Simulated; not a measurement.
**Cu3SbS4: unfolded bands**

How much of the parent's band structure survives the superstructure in Cu3SbS4? Spin–orbit coupling is left out of the bands unless a step names it.

Calculated with an electronic-structure code; DFT, LDA, plane-wave PAW, default files, scalar-relativistic.

## (1) The structure

It takes space group I-42m (No. 121, tetragonal). Conventional cell: a = 5.391 Å, b = 5.391 Å, c = 10.763 Å, α = 90.00°, β = 90.00°, γ = 90.00°. Nearest to Sb lie 4 S at 2.38 Å. Nearest to Cu lie 4 S at 2.33 Å. Nearest to Cu lie 4 S at 2.31 Å. S has 3 Cu at 2.31 to 2.33 Å and 1 Sb at 2.38 Å nearest. Farther neighbours and most contacts between anions are not listed.

## (2) Effective bands

The supercell folds the bands of 4 small cells together. Projecting each state on the small cell's wave vectors undoes that and gives the initial-state part of what angle-resolved photoemission maps, without matrix elements.

input.yaml reads:

```yaml
crystal:
  lattice:
    - [-2.69555, 2.69555, 5.38165]
    - [2.69555, -2.69555, 5.38165]
    - [2.69555, 2.69555, -5.38165]
  atoms:
    - { symbol: Sb, position: [0.0, 0.0, 0.0] }
    - { symbol: Cu, position: [0.5, 0.5, 0.0] }
    - { symbol: Cu, position: [0.75, 0.25, 0.5] }
    - { symbol: Cu, position: [0.25, 0.75, 0.5] }
    - { symbol: S, position: [0.87469, 0.38315, 0.0] }
    - { symbol: S, position: [0.12531, 0.12531, 0.50846] }
    - { symbol: S, position: [0.38315, 0.87469, 0.0] }
    - { symbol: S, position: [0.61685, 0.61685, 0.49154] }
kpoints:
  mp_grid: { grid: [6, 6, 6] }
  band_path:
    path:
      - [[0.0, 0.0, 0.0], [0.0, 0.0, 0.5], [0.25, 0.25, 0.25], [0.0, 0.5, 0.0], [0.0, 0.0, 0.0], [0.5, 0.5, -0.5], [0.31272, 0.68728, -0.31272]]
      - [[-0.31272, 0.31272, 0.31272], [0.0, 0.0, 0.0]]
      - [[0.0, 0.0, 0.5], [-0.125439, 0.125439, 0.5]]
      - [[0.5, 0.5, -0.125439], [0.5, 0.5, -0.5]]
    npoints: 5
scf:
  occupations: { method: fermi_dirac, width: 0.02 }
  n_extra_bands: 10
hamiltonian:
  xc: lda
  pseudopotentials: { kind: paw }
output:
  forces: true
  stress: true
  dos:
    projected: true
    de: 0.05
    e_range: [-30, 12]
    nscf_kmesh: { grid: [10, 10, 10] }
  fatbands: true
  eigenstates:
    kpoints:
      - [0.0, 0.0, 0.0]
      - [0.041691, -0.041691, 0.041691]
      - [0.083382, -0.083382, 0.083382]
      - [0.125073, -0.125073, 0.125073]
      - [0.166764, -0.166764, 0.166764]
      - [0.208455, -0.208455, 0.208455]
      # [... 46 more points ...]
      - [0.41691, -0.41691, -0.416326]
      - [0.458601, -0.458601, -0.458017]
    e_range: [-7.0, 6.0]
    unfold: { supercell_matrix: [[2, 0, -1], [0, 2, -1], [-1, -1, 2]] }
  write_density: true
  write_potential: true
  elf: true
  volumetric_format: npy
```

Run with:

```bash
$ dft run input.yaml --threads 2 --pin off --max-ram 6144MiB --backend cpu --events-out ev --progress --plain --runs-dir out
```

Numbers of over 12 decimals in the logs are rounded to 6 here.

What it wrote:

```text
scf.n_extra_bands = 10 over 48 filled bands (N_el = 96.0): the run solves 58 bands
Engine: dft, aarch64-unknown-linux-gnu
Pseudopotentials: kind: paw
Pseudopotential: Sb, paw, valence charge 15, recommended cutoff 420 eV (normal), Sb.paw
Pseudopotential: Cu, paw, valence charge 19, recommended cutoff 420 eV (normal), Cu.paw
Pseudopotential: S, paw, valence charge 6, recommended cutoff 420 eV (normal), S.paw
Functional definition: SPW92
  exchange = slater_x
  correlation = pw_c
Crystal: 8 atoms, lattice volume = 156.412 Å³
Basis set: ecut = 420 eV, 3001 PW (Γ)
Bands: 58, of which v1, the nominal top of the filled ones, is band 48 counted from 1 (47 counted from 0)
Symmetry: 8 space group operations
Space group: I-42m (ITA 121), of the structure as read, at distance tolerance 5.4e-5 Å
k-points: 30 of 216 (time reversal used)
Non-local potential: Sb, projectors of the file, l = 0: 2, l = 1: 2, l = 2: 2, l = 3: 2
Non-local potential: Cu, projectors of the file, l = 0: 3, l = 1: 2, l = 2: 3, l = 3: 1
Non-local potential: S, projectors of the file, l = 0: 2, l = 1: 2, l = 2: 2
PAW form: soft (Blöchl's): semilocal exchange-correlation on the pseudo side does not see the compensation charge
PAW frozen core: Sb, regenerated for the run's functional, and the local potential with it (the file was generated under x = pbe(κ = 0.804, μ = 0.219515), c = pbe(β = 0.066725))
PAW frozen core: Cu, regenerated for the run's functional, and the local potential with it (the file was generated under x = pbe(κ = 0.804, μ = 0.219515), c = pbe(β = 0.066725))
PAW frozen core: S, regenerated for the run's functional, and the local potential with it (the file was generated under x = pbe(κ = 0.804, μ = 0.219515), c = pbe(β = 0.066725))
PAW one-centre angular grid: Sb, 590 points (default); XC on 64 Gauss nodes
PAW one-centre angular grid: Cu, 590 points (default); XC on 64 Gauss nodes
PAW one-centre angular grid: S, 110 points (default); XC on 64 Gauss nodes
Initial density: superposition of atomic densities (neutral atoms: chi_scale 0, normalization atom), corrected by the library's trained network
Initial wavefunctions: pseudopotential atomic-orbital guess
Functional: x = slater, c = lda
SCF iter   1: F=—  HF=-29482.891111 eV  |F-HF|=—  |Δ(HF+E_count)|=         —  Δρ=1.21e-2  dr2=1.26e-1  ethr=1.77e-3  ⟨swp⟩=6.5  Hψ=7088  notcnv=0  defer=3
preconditioner: auto → Kerker (q_TF=auto, 2.515 Å⁻¹)  [metal: Δε(μ)=0.044 eV  Ē_g=8.374 eV  σ=0.020 eV  W_gap=0.46  n_scr=36 (ndim 8)  ℏωp=23.4 eV  f_vac=0.046  D(μ)=0.58/eV (n_scr^D=0)]
SCF iter   2: F=—  HF=-29482.882972 eV  |F-HF|=—  |Δ(HF+E_count)|=   8.14e-3  Δρ=8.98e-3  dr2=1.07e-1  ethr=1.31e-4  ⟨swp⟩=2.0  Hψ=3595  notcnv=0  defer=156
SCF iter   3: F=—  HF=-29482.861548 eV  |F-HF|=—  |Δ(HF+E_count)|=   2.14e-2  Δρ=3.96e-3  dr2=1.71e-2  ethr=1.11e-4  ⟨swp⟩=2.0  Hψ=2330  notcnv=0  defer=156
SCF iter   4: F=—  HF=-29482.856426 eV  |F-HF|=—  |Δ(HF+E_count)|=   5.12e-3  Δρ=8.33e-4  dr2=9.14e-4  ethr=1.78e-5  ⟨swp⟩=2.0  Hψ=2510  notcnv=0  defer=156
SCF iter   5: F=—  HF=-29482.856473 eV  |F-HF|=—  |Δ(HF+E_count)|=   4.73e-5  Δρ=1.03e-3  dr2=1.11e-3  ethr=9.52e-7  ⟨swp⟩=2.0  Hψ=2441  notcnv=0  defer=156
SCF iter   6: F=—  HF=-29482.856279 eV  |F-HF|=—  |Δ(HF+E_count)|=   1.95e-4  Δρ=2.30e-4  dr2=7.34e-5  ethr=9.52e-7  ⟨swp⟩=2.0  Hψ=2223  notcnv=0  defer=156
SCF iter   7: F=—  HF=-29482.856379 eV  |F-HF|=—  |Δ(HF+E_count)|=   1.00e-4  Δρ=5.58e-5  dr2=5.98e-6  ethr=7.64e-8  ⟨swp⟩=2.0  Hψ=2085  notcnv=0  defer=156
SCF iter   8: F=—  HF=-29482.856380 eV  |F-HF|=—  |Δ(HF+E_count)|=   6.73e-7  Δρ=2.39e-5  dr2=8.46e-7  ethr=6.23e-9  ⟨swp⟩=2.0  Hψ=2244  notcnv=0  defer=156
SCF iter   9: F=—  HF=-29482.856380 eV  |F-HF|=—  |Δ(HF+E_count)|=   1.94e-8  Δρ=9.52e-6  dr2=1.28e-7  ethr=8.81e-10  ⟨swp⟩=2.0  Hψ=2108  notcnv=0  defer=156
SCF iter  10: F=-29482.856380 eV  HF=-29482.856380 eV  |F-HF|=4.87e-8  |Δ(HF+E_count)|=   4.87e-9  Δρ=5.72e-6  dr2=4.46e-8  ethr=1.04e-10  ⟨swp⟩=13.5  Hψ=11865  notcnv=0
SCF 1 converged in 10 iterations: F = -29482.856380 eV  dr2 = 4.46e-8
  greatest PAW one-centre occupation: 1.000 electrons in one spin orbital (limit 2), on the Cu atom at site 1 (counted from 0), in its partial waves of l = 0
NSCF: frozen V_eff on 49 k-points
NSCF: frozen V_eff on 102 k-points
[...]
SCF converged after 10 iterations
Free energy (F): -29482.856380 eV
Harris-Foulkes:  -29482.856380 eV  (|F-HF|=4.87e-8)
Internal energy: -29482.855540 eV  (E = F + TS)
E sigma→0 (E₀):  -29482.855960 eV
Entropy (-TS):   -0.000840 eV (-0.105 meV/atom)
Fermi energy:    8.420194 eV
--- Per-component energies (eV) ---
  E_band       = -1690.117049
  E_kinetic    = 1537.863106
  E_local      = -19082.251149  (includes V_loc(G=0)·N_el)
  E_nonlocal   = 1688.866294
  E_hartree    = 8431.143923
  E_xc         = -786.556644
  E_vxc        = -790.357801  (∫ρ·V_xc dr)
  E_paw        = -11499.864697  (= ΣΔE_a)
  E_vpaw       = -1906.514842  (= ΣTr[D̂ρ^β])
  E_aug_tail   = 0.000599  (compensation charges beyond the density's cutoff)
  E_ewald      = -9774.577565
  E_core_change = 2.520594  (= ΣΔE_core)
  E_smearing   = -0.000840  (= −TS)
  E_closure    = 0.000000  (closes the sum)
  Σ components = -29482.856380   (vs F -29482.856380, Δ=0.00e0)
--- Forces (eV/Å), atoms counted from 1 ---
  atom   1  Sb    -0.00000000     0.00000000     0.00000000
  atom   2  Cu    -0.00000000    -0.00000000     0.00000000
  atom   3  Cu    -0.00000000     0.00000000     0.00000000
  atom   4  Cu    -0.00000000    -0.00000000     0.00000000
  atom   5  S      0.53984819    -0.53984819     0.52769174
  atom   6  S      0.53984819     0.53984819    -0.52769174
  atom   7  S     -0.53984819     0.53984819     0.52769174
  atom   8  S     -0.53984819    -0.53984819    -0.52769174
  max |Σ_I F_I| component: 1.11e-16 eV/Å
--- Stress (GPa, compression-positive) ---
       -4.066160      -0.000000       0.000000
       -0.000000      -4.066160       0.000000
        0.000000      -0.000000      -3.959567
  P = ⅓ Tr σ = -4.0306 GPa (-40.306 kbar)
--- Band table (eV; the first three rows and the last of 30) ---
  k-point 0: bands = [... 44 lower, 6.8844, 8.1844, 8.4176, 8.4380, 8.4380, 9.8862, 11.2849, 11.2849, ... 6 higher]
  k-point 1: bands = [... 44 lower, 7.1734, 7.4324, 8.0183, 8.3673, 8.9240, 10.4966, 11.1676, 11.2502, ... 6 higher]
  k-point 2: bands = [... 44 lower, 7.3343, 7.4129, 7.6803, 8.1559, 8.8886, 10.8356, 10.9939, 11.4678, ... 6 higher]
  k-point 29: bands = [... 44 lower, 7.1912, 7.1934, 7.4706, 7.4706, 9.3081, 9.9822, 10.0607, 10.0607, ... 6 higher]
```

It took 1.7 min on 2 threads of Arm Neoverse V2, shared host; peak memory 0.8 GiB; 3.4 min of CPU time.

Numbers from this step:

- free energy: -29482.8564 eV
- energy at zero smearing: -29482.8560 eV
- smearing term TS: 8.40e-4 eV
- Fermi energy: 8.420 eV
- symmetry operations: 8
- pressure: -4.031 GPa
- zero of energy: Fermi level
- share of occupied states in no projected shell: 0.0114 of the occupied states in the window
- DOS at the Fermi level: 0.149 states/eV/cell

A(k,E), total over k along the path and E. Zero: Fermi level.

Values in eV⁻¹, 12 rows by 16 columns, each cell a mean:
```
0.65 0.37 0.43 0.16 0.46 0.43 0.79 0.46 0.64 0.76 0.51 0.43 0.61 0.46 0.55 0.29
0.39 0.33 0.34 0.56 0.23 0.23 0.28 0.52 0.42 0.40 0.36 0.31 0.25 0.31 0.24 0.47
0.76 0.73 0.28 0.14 0.47 0.51 0.36 0.63 0.75 0.67 0.55 0.51 0.55 0.37 0.42 0.24
0.23 0.27 0.68 0.81 0.37 0.09 0.12 0.11 0.22 0.23 0.14 0.15 0.10 0.08 0.15 0.68
0.86 0.39 0.27 0.25 0.21 0.21 0.21 0.49 0.89 0.86 0.48 0.27 0.24 0.18 0.17 0.23
1.89 1.06 0.32 0.19 0.23 0.41 0.78 1.08 1.78 1.74 1.40 1.17 0.71 0.25 0.17 0.18
0.43 1.29 1.56 1.34 1.23 1.21 1.13 1.25 0.49 0.53 0.86 0.95 1.25 1.31 1.33 1.36
1.27 1.32 1.68 1.86 2.02 1.89 1.71 1.28 1.26 1.28 1.44 1.63 1.68 1.95 1.97 1.86
0.49 0.44 0.51 0.65 0.43 0.39 0.43 0.43 0.48 0.49 0.50 0.54 0.44 0.33 0.34 0.58
1.96 1.71 1.17 0.98 0.97 1.09 1.30 1.75 1.96 1.92 1.55 1.40 1.46 1.13 0.96 0.97
0.23 0.54 1.01 1.10 1.15 0.85 0.78 0.44 0.23 0.26 0.40 0.19 0.24 0.87 1.26 1.16
0.08 0.13 0.20 0.31 0.37 0.56 0.35 0.20 0.08 0.08 0.34 0.59 0.62 0.56 0.34 0.30
```
Columns: k along the path (Å⁻¹) from 0 to 5.23 (not evenly spaced); rows upwards: E (eV) from -6.72 to 4.88.

The electronic bands at the labelled points (eV, zero at the Fermi level; # counts the bands kept):

| point | #24 | #25 | #26 | #27 | #28 | #29 | #30 | #31 |
| --- | --- | --- | --- | --- | --- | --- | --- | --- |
| Γ | -1.56 | -0.26 | -0.02 | 0.00 | 0.00 | 1.45 | 2.84 | 2.84 |
| 0.60 of the way | -1.26 | -0.98 | -0.85 | -0.24 | 0.51 | 2.43 | 2.64 | 2.93 |
| X | -1.02 | -0.69 | -0.44 | -0.42 | -0.03 | 2.13 | 2.16 | 3.29 |
| 0.60 of the way | -0.98 | -0.70 | -0.62 | -0.43 | 0.16 | 2.11 | 2.45 | 3.16 |
| P | -0.82 | -0.82 | -0.70 | -0.43 | 0.26 | 2.09 | 2.85 | 2.85 |
| 0.60 of the way | -1.09 | -1.09 | -0.81 | -0.79 | 0.71 | 2.40 | 2.71 | 3.02 |
| N | -1.30 | -1.19 | -0.99 | -0.67 | 0.97 | 2.37 | 2.61 | 3.42 |
| 0.40 of the way | -1.27 | -1.12 | -0.71 | -0.34 | 0.80 | 2.38 | 2.48 | 2.59 |
| Γ | -1.56 | -0.26 | -0.02 | 0.00 | 0.00 | 1.45 | 2.84 | 2.84 |
| 0.40 of the way | -1.58 | -0.77 | -0.31 | -0.31 | 0.60 | 1.47 | 2.44 | 2.44 |
| M | -1.25 | -1.25 | -0.97 | -0.97 | 0.87 | 1.54 | 1.62 | 1.62 |
| 0.40 of the way | -1.33 | -1.12 | -1.11 | -0.78 | 0.89 | 1.65 | 1.85 | 1.89 |
| S | -1.48 | -1.39 | -0.82 | -0.51 | 0.90 | 1.87 | 2.47 | 3.16 |
| jump to S0 | -1.48 | -1.39 | -0.82 | -0.51 | 0.90 | 1.87 | 2.47 | 3.16 |
| 0.60 of the way | -1.29 | -0.94 | -0.41 | -0.40 | 0.74 | 2.19 | 2.54 | 2.78 |
| Γ | -1.56 | -0.26 | -0.02 | 0.00 | 0.00 | 1.45 | 2.84 | 2.84 |
| jump to X | -1.02 | -0.69 | -0.44 | -0.42 | -0.03 | 2.13 | 2.16 | 3.29 |
| 0.40 of the way | -1.02 | -0.72 | -0.47 | -0.47 | 0.02 | 2.14 | 2.25 | 3.27 |
| R | -1.01 | -0.86 | -0.63 | -0.56 | 0.25 | 2.20 | 2.56 | 3.14 |
| jump to G | -1.01 | -0.86 | -0.63 | -0.56 | 0.25 | 2.20 | 2.56 | 3.14 |
| 0.40 of the way | -1.10 | -1.08 | -0.88 | -0.78 | 0.75 | 1.98 | 2.40 | 2.55 |
| M | -1.25 | -1.25 | -0.97 | -0.97 | 0.87 | 1.54 | 1.62 | 1.62 |

Of the projections kept (Sb s, Sb p, Cu s, Cu d, S s, S p, not projected), the largest for each band there; the rest of the weight can lie on other orbitals:

| point | #24 | #25 | #26 | #27 | #28 | #29 | #30 | #31 |
| --- | --- | --- | --- | --- | --- | --- | --- | --- |
| Γ | Cu d 0.80 | S p 0.32 | S p 0.52 | S p 0.53 | S p 0.53 | Sb p 0.46 | Sb p 0.52 | Sb p 0.52 |
| X | Cu d 0.60 | Cu d 0.51 | Cu d 0.49 | S p 0.49 | S p 0.52 | Sb p 0.41 | Sb p 0.47 | Sb p 0.46 |
| P | Cu d 0.54 | Cu d 0.54 | Cu d 0.50 | Cu d 0.50 | S p 0.60 | Sb p 0.47 | Sb p 0.43 | Sb p 0.43 |
| N | Cu d 0.66 | Cu d 0.62 | Cu d 0.61 | Cu d 0.50 | S p 0.63 | Sb p 0.47 | Sb p 0.47 | Sb p 0.48 |
| Γ | Cu d 0.80 | S p 0.32 | S p 0.52 | S p 0.53 | S p 0.53 | Sb p 0.46 | Sb p 0.52 | Sb p 0.52 |
| M | Cu d 0.60 | Cu d 0.73 | Cu d 0.55 | Cu d 0.55 | S p 0.58 | Sb p 0.53 | Sb p 0.41 | Sb p 0.41 |

Peaks of A(k,E) at the labelled points: for each region the eleven nearest the zero at most, each over 6 % of that point's highest, and the highest may be left out; weight and spread sum the levels within three half widths or 0.3 eV, so near peaks share levels. Peaks of the spectral function, the first 40 of 57 rows:

| point | weight on | E (eV) | A (1/eV) | weight near the peak | rms spread of levels (eV) |
| --- | --- | --- | --- | --- | --- |
| Γ | total | -4.06 | 5.187 | 2.497 | 0.034 |
| Γ | total | -2.28 | 2.824 | 1.436 | 0.074 |
| Γ | total | -0.02 | 5.622 | 3.059 | 0.096 |
| Γ | total | 1.44 | 0.423 | 0.149 | 0 |
| Γ | total | 2.86 | 2.287 | 1.074 | 0.019 |
| Γ | total | 4.56 | 1.602 | 0.739 | 0.071 |
| X | total | -5.82 | 1.19 | 0.491 | 0 |
| X | total | -5.16 | 1.666 | 1.153 | 0.177 |
| X | total | -3.94 | 2.382 | 1.128 | 0.036 |
| X | total | -2.94 | 1.025 | 0.358 | 0 |
| X | total | -2.14 | 3.934 | 2.022 | 0.085 |
| X | total | -1.66 | 1.718 | 1.525 | 0.308 |
| X | total | -1.26 | 1.701 | 1.319 | 0.215 |
| X | total | 0.88 | 0.594 | 0.23 | 0 |
| X | total | 1.62 | 1.926 | 0.9 | 0.02 |
| X | total | 3.6 | 1.165 | 0.744 | 0.186 |
| U | total | -5.48 | 1.707 | 1.28 | 0.174 |
| U | total | -4.02 | 1.692 | 1.016 | 0.123 |
| U | total | -2.24 | 3.247 | 2.427 | 0.171 |
| U | total | -1.78 | 1.748 | 2.044 | 0.287 |
| U | total | -1.38 | 1.285 | 1.136 | 0.22 |
| U | total | -0.18 | 0.195 | 0.048 | 0 |
| U | total | 0.72 | 0.398 | 0.163 | 0 |
| U | total | 2.16 | 1.332 | 0.782 | 0.094 |
| U | total | 3.74 | 0.315 | 0.123 | 0 |
| U | total | 4.78 | 0.905 | 0.508 | 0.131 |
| K | total | -5.08 | 1.164 | 0.451 | 0 |
| K | total | -4.52 | 1.124 | 0.599 | 0.142 |
| K | total | -3.96 | 1.787 | 0.971 | 0.136 |
| K | total | -2.3 | 3.357 | 2.8 | 0.229 |
| K | total | -1.88 | 2.493 | 2.209 | 0.255 |
| K | total | -1.02 | 0.868 | 0.535 | 0.2 |
| K | total | -0.16 | 0.259 | 0.074 | 0 |
| K | total | 0.54 | 0.506 | 0.213 | 0 |
| K | total | 2.42 | 1.371 | 0.788 | 0.147 |
| K | total | 3.64 | 0.46 | 0.188 | 0 |
| K | total | 4.74 | 0.851 | 0.366 | 0.009 |
| L | total | -4 | 3.357 | 1.839 | 0.084 |
| L | total | -2.28 | 3.166 | 1.932 | 0.141 |
| L | total | -1.52 | 0.956 | 0.811 | 0.335 |

The DOS has structure finer than the step of the table below, so its rows give means over 1 eV, whole bins alone (the curve runs from -16.7 to 4.62 eV). Peaks (eV: height): total -13.3: 13.9, -4.0: 35.7, -2.3: 50.3, -1.7: 17.5; Cu 3d -4.0: 14.5, -2.3: 48.3, -1.7: 13.7; S 3p -6.1: 4.68, -5.2: 5.93, -4.6: 6.97, -4.0: 20.5; Sb 5p -13.3: 1.31, -6.1: 1.45, -5.2: 0.972, 2.6: 3.85; Cu 4s -13.7: 1.16, -6.1: 0.700, -5.2: 1.09, 4.2: 1.37.

* holds the states left over by the projection beside any projected weight of its own. DOS against E, zero at the Fermi level; means over each step; 7 of 9 lines; values in states/eV/cell:

| E (eV) | total | Cu 3d | S 3p | Sb 5p | Cu 4s | Sb 5s | S 3s |
| --- | --- | --- | --- | --- | --- | --- | --- |
| -16 | 0 | 0 | 0 | 0 | 0 | 0 | 0 |
| -15 | 2.00 | 0.0217 | 0.106 | 0.00499 | 0.169 | 0.541 | 1.15 |
| -14 | 2.42 | 0.0403 | 0.0131 | 0.235 | 0.252 | 0.0155 | 1.86 |
| -13 | 3.58 | 0.0914 | 0.0124 | 0.336 | 0.128 | 0.00719 | 2.98 |
| -12 | 0 | 0 | 0 | 0 | 0 | 0 | 0 |
| -11 | 0 | 0 | 0 | 0 | 0 | 0 | 0 |
| -10 | 0.804 | 0.0182 | 0.238 | 7.6e-4 | 0.0314 | 0.317 | 0.193 |
| -9 | 1.20 | 0.0371 | 0.338 | 0.00113 | 0.0290 | 0.453 | 0.329 |
| -8 | 0 | 0 | 0 | 0 | 0 | 0 | 0 |
| -7 | 0.108 | 0.00272 | 0.0677 | 0.0217 | 0.0148 | 3.9e-5 | 6.7e-4 |
| -6 | 5.29 | 0.364 | 3.34 | 0.953 | 0.500 | 0.00407 | 0.0921 |
| -5 | 5.61 | 0.762 | 3.75 | 0.432 | 0.503 | 0.00476 | 0.102 |
| -4 | 11.0 | 4.04 | 6.61 | 0.0953 | 0.0904 | 0.00529 | 0.0262 |
| -3 | 1.16 | 1.00 | 0.0633 | 0.0185 | 0.00474 | 0.0481 | 0.00768 |
| -2 | 19.5 | 17.5 | 1.10 | 0.229 | 0.0985 | 0.0705 | 0.226 |
| -1 | 8.01 | 4.81 | 2.59 | 0.139 | 0.0671 | 0.0340 | 0.158 |
| 0 | 1.89 | 0.705 | 0.943 | 0.0255 | 0.0186 | 0.115 | 0.0295 |
| 1 | 1.47 | 0.175 | 0.856 | 0.0203 | 0.0303 | 0.301 | 0.0372 |
| 2 | 3.08 | 0.107 | 0.690 | 1.35 | 0.152 | 0.00745 | 0.237 |
| 3 | 3.14 | 0.0865 | 0.839 | 1.32 | 0.212 | 0.0117 | 0.200 |
| 4 | 2.86 | 0.0295 | 0.445 | 0.0689 | 0.946 | 0.0131 | 0.126 |

Simulated valence spectra by photon energy, shown to 13 eV, since a deeper line would dwarf them at some energies; the 100 % can be that line's tail at the edge; this run's widths, added to any smearing of the DOS itself: Gaussian 0.2 eV, Lorentzian 0.05 eV plus 0.08 an eV of depth. The intensity by binding energy, zero at the Fermi level; values in % of the maximum within 13 eV:

| binding energy (eV) | 21.2 eV | 40.8 eV | 1253.6 eV | 1486.7 eV | 9251.7 eV |
| --- | --- | --- | --- | --- | --- |
| -1 | 0.893 | 0.518 | 0.598 | 0.622 | 1.14 |
| 0 | 5.30 | 2.40 | 2.75 | 2.82 | 3.45 |
| 1 | 40.9 | 22.7 | 25.3 | 25.9 | 30.3 |
| 2 | 46.7 | 52.1 | 53.1 | 53.4 | 43.2 |
| 3 | 10.9 | 7.81 | 8.37 | 8.51 | 9.99 |
| 4 | 96.9 | 27.7 | 33.8 | 34.7 | 30.9 |
| 5 | 43.3 | 6.96 | 11.4 | 12.6 | 40.9 |
| 6 | 37.9 | 4.58 | 9.00 | 10.4 | 48.2 |
| 7 | 5.73 | 0.908 | 1.73 | 2.00 | 10.4 |
| 8 | 2.04 | 0.512 | 1.12 | 1.34 | 10.4 |
| 9 | 2.95 | 0.988 | 3.07 | 3.89 | 43.5 |
| 10 | 2.46 | 0.918 | 2.94 | 3.74 | 41.8 |
| 11 | 0.701 | 0.539 | 1.51 | 1.90 | 16.3 |
| 12 | - | 0.980 | 2.78 | 3.53 | 27.2 |

Maxima picked by a test of local sharpness, so broad peaks and shoulders can be missing; peaks within 0.45 eV of a curve's cut are left out. Valence peaks, by row:

| photon energy (eV) | binding energy (eV) | height (% of the maximum within 13 eV) | main shell | its share (%) |
| --- | --- | --- | --- | --- |
| 21.2 | 9.45 | 5.117 | S 3p | 93.11 |
| 21.2 | 5.75 | 40.58 | S 3p | 78.34 |
| 21.2 | 4.05 | 100 | S 3p | 82.53 |
| 21.2 | 2.3 | 79 | Cu 3d | 86.72 |
| 21.2 | 1.7 | 51.99 | Cu 3d | 60.89 |
| 21.2 | 1.25 | 47.55 | S 3p | 54.02 |
| 21.2 | 0.6 | 38.74 | S 3p | 70.21 |
| 40.8 | 13.45 | 5.834 | S 3s | 87.57 |
| 40.8 | 4 | 28.33 | Cu 3d | 82.25 |
| 40.8 | 2.3 | 100 | Cu 3d | 99 |
| 40.8 | 1.75 | 48.55 | Cu 3d | 96.16 |
| 1254 | 13.45 | 16.93 | S 3s | 89.09 |
| 1254 | 9.5 | 5.845 | S 3s | 43.77 |
| 1254 | 4.05 | 34.65 | Cu 3d | 65.58 |
| 1254 | 2.3 | 100 | Cu 3d | 96.96 |
| 1254 | 1.75 | 50.78 | Cu 3d | 90.05 |
| 1487 | 13.45 | 21.6 | S 3s | 89.16 |
| 1487 | 9.5 | 7.469 | S 3s | 43.74 |
| 1487 | 5.75 | 11.29 | S 3p | 39.95 |
| 1487 | 4.05 | 35.62 | Cu 3d | 63.32 |
| 1487 | 2.3 | 100 | Cu 3d | 96.25 |
| 1487 | 1.75 | 51.45 | Cu 3d | 88.22 |
| 9252 | 13.5 | 162.1 | S 3s | 85.47 |
| 9252 | 9.5 | 88.42 | Sb 5s | 70.1 |
| 9252 | 5.85 | 49.88 | Sb 5p | 50.4 |
| 9252 | 5.2 | 43.79 | Sb 5p | 38.61 |
| 9252 | 4.1 | 32.77 | S 3p | 34.32 |
| 9252 | 2.3 | 66.82 | Cu 3d | 54.93 |
| 9252 | 1.7 | 51.6 | S 3s | 33.7 |

(Continued in part 2 of 2.)

[Logs are printed without paths, hosts, clocks, repeated set-up lines and the standing remarks that a program may print on its own settings, such as how far it seeks lower states.]

[Hosts, paths, dates, database ids (printed as entryN), source tags and the programs' standing remarks are cut or masked in the printed files.]

[Maps of the electrostatic potential energy from the program leave out the sawtooth potential of an applied field or a dipole correction, so their vacuum need not be flat; work functions include it.]
